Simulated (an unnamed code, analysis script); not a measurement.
Entries from a set of simulations; values are calculated unless marked as measured.

```xyz
5
Lattice="4.020 0.000 0.000 0.000 4.020 0.000 0.000 0.000 4.020" Properties=species:S:1:pos:R:3 pbc="T T T" subject="BaFeO3: anisotropy, cost against accuracy" method="PBE with U = 5.85 eV on Fe d (ortho-atomic projectors), PAW set soft_1; spinors with self-consistent spin–orbit coupling, one run a direction (and 2 further levels or steps)" program="unnamed code and analysis script 1" settings_of_one_run="cutoff 420 eV, 12×12×12 k-mesh, Fermi-Dirac occupations, smearing width 0.05 eV, starting moments 0 3.75 0 0 0 μB" notes="The database entry behind the starting cell differs from later determinations by our own check (an axis about 1.3 % long against later determinations). The program’s warnings: filled band counts differ across k points. All of this holds for the ferromagnetic order, the only one run; whether the real compound orders so, or at all, is not tested, and the easy axis hangs on it." easy_direction_among_those_tried_spin_orbit_part="not resolved" hardest_less_easiest_direction_mesh_12x12x12="1.0e-4 meV a cell of 5 atoms" orbital_moment_of_fe_no_2_along_its_axis_moments_110="0.0242 μB"
Ba    0.000    0.000    0.000
Fe    2.010    2.010    2.010
O     2.010    2.010    0.000
O     0.000    2.010    2.010
O     2.010    0.000    2.010
```

Measured cost of this study's runs, whether or not they are used above (unnamed code, BaFeO3, 5 atoms, cutoff 420 eV), on shared hosts:

| run | level | k-mesh | hardware | runs | wall time |
| --- | --- | --- | --- | --- | --- |
| SCF | PBE+U, spin-polarised | 4×4×4 | 4 threads of Arm Neoverse V2 | 1 | 1.4 s |
| SCF, from a saved state | PBE+U, spin-polarised | 10×10×10 | 4 threads of Arm Neoverse V2 | 1 | 3.2 s |
| SCF | PBE+U, spin-orbit | 5×5×5 | 1 thread of Arm Neoverse V2 | 3 | 39 to 59 s each |
| SCF | PBE+U, spin-orbit | 7×7×7 | 1 thread of Arm Neoverse V2 | 6 | 95 s to 2.6 min each |
| SCF | PBE+U, spin-orbit | 9×9×9 | 1 thread of Arm Neoverse V2 | 3 | 2.8 to 4.8 min each |
| SCF | PBE+U, spin-orbit | 12×12×12 | 1 thread of Arm Neoverse V2 | 3 | 6.3 to 15 min each |

Each time is that of one step. Some steps read the files of earlier runs, which need not all be listed here.

[Logs and program files are shortened in this print: banners, set-up blocks, solver, clock and traceback lines can be left out without a mark of their own.]

[Logs are printed without paths, hosts, clocks, repeated set-up lines and the standing remarks that a program may print on its own settings, such as how far it seeks lower states.]

[Hosts, paths, dates, database ids (printed as entryN), source tags and the programs' standing remarks are cut or masked in the printed files.]
